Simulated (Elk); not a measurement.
Elk run on CuPt (P1, 2 atoms in the cell): self-consistent single point

Method of the run: LDA (PW92), all-electron FP-LAPW, Elk's shipped species files, APW+lo basis with extra local orbitals (Elk).

Input:

```
tasks
  0

xctype
  3

rgkmax
  8.0

gmaxvr
  16.0

nxlo
  2

lorbcnd
  .true.

lmaxi
  3

stype
  0

swidth
  0.00499791

avec
    2.5743643664    1.4863094609    8.0208538113
   -2.5743643664    1.4863094609    8.0208538113
    0.0000000000   -2.9726204190    8.0208535339

sppath
  'species/'

atoms
  2   : nspecies
  'Cu.in'   : spfname
  1   : natoms; atposl, bfcmt below
  0.0055830000  -0.0011770000  0.0028740000    0.0 0.0 0.0
  'Pt.in'   : spfname
  1   : natoms; atposl, bfcmt below
  0.4944170000  0.5011770000  0.4971260000    0.0 0.0 0.0

ngridk
  9 9 9
```

The program printed (abridged):

```
│ Elk code version 10.2.4 │

All units are atomic (Hartree, Bohr, etc.)

│ Ground-state run starting from atomic densities │

Lattice vectors :
   2.574364366       1.486309461       8.020853811
  -2.574364366       1.486309461       8.020853811
   0.000000000      -2.972620419       8.020853534

Unit cell volume      :    184.1413191
Brillouin zone volume :    1.347064389

Muffin-tin inner radius fraction :   0.1000000000E-01

Nuclei treated as point charges

Species :    1 (Cu)
 parameters loaded from : Cu.in
 name : copper
 nuclear charge    :   -29.00000000
 electronic charge :    29.00000000
 atomic mass :    115837.2717
 muffin-tin radius :    2.341755819
 number of radial points in muffin-tin :    497
 atomic positions (lattice), magnetic fields (Cartesian) :
   1 :   0.00000000  0.00000000  0.00000000    0.00000000  0.00000000  0.00000000

Species :    2 (Pt)
 parameters loaded from : Pt.in
 name : platinum
 nuclear charge    :   -78.00000000
 electronic charge :    78.00000000
 atomic mass :    355605.4398
 muffin-tin radius :    2.487495350
 number of radial points in muffin-tin :    697
 atomic positions (lattice), magnetic fields (Cartesian) :
   1 :   0.48883400  0.50235400  0.49425200    0.00000000  0.00000000  0.00000000

Total number of atoms per unit cell :    2

Spin treatment :
 spin-unpolarised

Number of Bravais lattice symmetries :   12
Number of crystal symmetries         :    1
Crystal has no inversion symmetry
Complex Hermitian eigensolver will be used

k-point grid :      9     9     9
k-point offset :    0.000000000       0.000000000       0.000000000
k-point set is reduced with full crystal symmetry group
Total number of k-points :      729

Muffin-tin radius times maximum |G+k| :    8.000000000
 using average radius
Maximum |G+k| for APW functions       :    3.313143060
Maximum (1/2)|G+k|²                   :    5.488458469
Maximum |G| for potential and density :    16.00000000
 potential will be trimmed for |G| > 2 gkmax
Constant for pseudocharge density :   10
Radial integration step length :    4

G-vector grid sizes :     45    45    45
Number of G-vectors :    12761

Maximum angular momentum used for
 APW functions                      :    8
 outer part of muffin-tin           :    6
 inner part of muffin-tin           :    3

Total nuclear charge    :   -107.0000000
Total core charge       :    60.00000000
Total valence charge    :    47.00000000
Total excess charge     :    0.000000000
Total electronic charge :    107.0000000

Effective Wigner radius, rₛ :   0.7434063863

Number of empty states         :    8
Total number of valence states :   32
Total number of core states    :   60

Conduction state local-orbitals added automatically
Total number of local-orbitals :  182

Exchange-correlation functional :      3     0     0
 Perdew-Wang/Ceperley-Alder, Phys. Rev. B 45, 13244 (1992)
 gradient requirement :    0
 local density approximation (LDA)

Smearing type :    0
 Gaussian
Smearing width :   0.4997910000E-02
Effective electronic temperature (K) :    1578.215154

Mixing type :    3
 Broyden mixing, J. Phys. A: Math. Gen. 17, L317 (1984)

Kohn-Sham potential initialised from atomic data

│ Self-consistent loop started │
│ Loop number : 1 │
 total energy                :     -20080.4610796
│ Loop number : 2 │
 total energy                :     -20080.5539867
RMS change in Kohn-Sham potential (target) :   0.2671489926     (  0.1000000000E-05)
Absolute change in total energy (target)   :   0.9290712307E-01 (  0.1000000000E-03)
│ Loop number : 3 │
 total energy                :     -20084.6405793
RMS change in Kohn-Sham potential (target) :   0.2371883920     (  0.1000000000E-05)
Absolute change in total energy (target)   :    4.109819382     (  0.1000000000E-03)
│ Loop number : 4 │
 total energy                :     -20089.6606266
RMS change in Kohn-Sham potential (target) :   0.9820492797E-01 (  0.1000000000E-05)
Absolute change in total energy (target)   :    6.047502113     (  0.1000000000E-03)
│ Loop number : 5 │
 total energy                :     -20091.7770832
RMS change in Kohn-Sham potential (target) :   0.4295642632E-01 (  0.1000000000E-05)
Absolute change in total energy (target)   :    3.628332128     (  0.1000000000E-03)
│ Loop number : 6 │
 total energy                :     -20091.8964488
RMS change in Kohn-Sham potential (target) :   0.2280564593E-01 (  0.1000000000E-05)
Absolute change in total energy (target)   :    1.026448687     (  0.1000000000E-03)
│ Loop number : 7 │
 total energy                :     -20091.3722895
RMS change in Kohn-Sham potential (target) :   0.3592920206E-01 (  0.1000000000E-05)
Absolute change in total energy (target)   :   0.2675471563     (  0.1000000000E-03)
│ Loop number : 8 │
 total energy                :     -20089.5694178
RMS change in Kohn-Sham potential (target) :   0.1325413894E-01 (  0.1000000000E-05)
Absolute change in total energy (target)   :    1.869758544     (  0.1000000000E-03)
│ Loop number : 9 │
 total energy                :     -20089.1912816
RMS change in Kohn-Sham potential (target) :   0.1638447706E-02 (  0.1000000000E-05)
Absolute change in total energy (target)   :   0.8455757517     (  0.1000000000E-03)
│ Loop number : 10 │
 total energy                :     -20088.9527261
RMS change in Kohn-Sham potential (target) :   0.1263820999E-02 (  0.1000000000E-05)
Absolute change in total energy (target)   :   0.4499495154     (  0.1000000000E-03)
│ Loop number : 11 │
 total energy                :     -20088.9347318
RMS change in Kohn-Sham potential (target) :   0.5555435365E-03 (  0.1000000000E-05)
Absolute change in total energy (target)   :   0.1304815986     (  0.1000000000E-03)
│ Loop number : 12 │
 total energy                :     -20088.9363827
RMS change in Kohn-Sham potential (target) :   0.6428384838E-04 (  0.1000000000E-05)
Absolute change in total energy (target)   :   0.3096954659E-01 (  0.1000000000E-03)
│ Loop number : 13 │
 total energy                :     -20088.9371412
RMS change in Kohn-Sham potential (target) :   0.1619684902E-04 (  0.1000000000E-05)
Absolute change in total energy (target)   :   0.6983861043E-02 (  0.1000000000E-03)
│ Loop number : 14 │
 total energy                :     -20088.9365016
RMS change in Kohn-Sham potential (target) :   0.1751765431E-04 (  0.1000000000E-05)
Absolute change in total energy (target)   :   0.2385547967E-02 (  0.1000000000E-03)
│ Loop number : 15 │
 total energy                :     -20088.9364095
RMS change in Kohn-Sham potential (target) :   0.2150045178E-05 (  0.1000000000E-05)
Absolute change in total energy (target)   :   0.6885072580E-03 (  0.1000000000E-03)
│ Loop number : 16 │
 total energy                :     -20088.9363183
RMS change in Kohn-Sham potential (target) :   0.1336160778E-05 (  0.1000000000E-05)
Absolute change in total energy (target)   :   0.2633585937E-03 (  0.1000000000E-03)
│ Loop number : 17 │
 total energy                :     -20088.9363901
RMS change in Kohn-Sham potential (target) :   0.4013306899E-06 (  0.1000000000E-05)
Absolute change in total energy (target)   :   0.6011629011E-05 (  0.1000000000E-03)
Convergence targets achieved

│ Loop number : 18 │

Energies :
 Fermi                       :     0.351529213384
 sum of eigenvalues          :     -12269.0071704
 electron kinetic            :      22771.9863496
 core electron kinetic       :      21761.5445401
 Coulomb                     :     -42448.9241844
 Coulomb potential           :     -34494.2707203
 nuclear-nuclear             :     -1566.60600449
 electron-nuclear            :     -47270.3656396
 Hartree                     :      6388.04745967
 Madelung                    :     -25201.7888243
 xc potential                :     -546.722799734
 exchange                    :     -401.271540284
 correlation                 :     -10.7270184037
 total energy                :     -20088.9363935

Density of states at Fermi energy :    11.58887882
 (states/Hartree/unit cell)

Estimated indirect band gap :   0.5393778628E-02
 from k-point    420 to k-point    637
Estimated direct band gap   :   0.6817551303E-02
 at k-point    420

Charges :
 core                        :    60.00000000
 valence                     :    47.00000000
 interstitial                :    2.312555275
 muffin-tins (core leakage)
  species :    1 (Cu)
   atom    1                 :    28.14771200     (  0.2322610043E-03)
  species :    2 (Pt)
   atom    1                 :    76.53973272     (  0.8020841376E-03)
 total in muffin-tins        :    104.6874447
 total calculated charge     :    106.9878358
 total charge                :    107.0000000
 error                       :   0.1216420792E-01

│ Self-consistent loop stopped │
```

The run converged in 18 iterations. The count includes the last loop, which Elk runs after its targets are met.

The starting cell comes from a database of computed structures (which also holds hypothetical and non-ambient phases and stackings), without a prior relaxation at this level. Its atoms were displaced at random from the sites of space group no. 166. Spin-orbit coupling is off. Spin polarisation is off. Values depend on the basis (sphere radii, cutoffs, local orbitals), which need not be converged. The log's line on a gap gives a spacing of levels on this mesh, which the program prints for metals too.

Cost on one core of a shared machine: roughly 10 min.
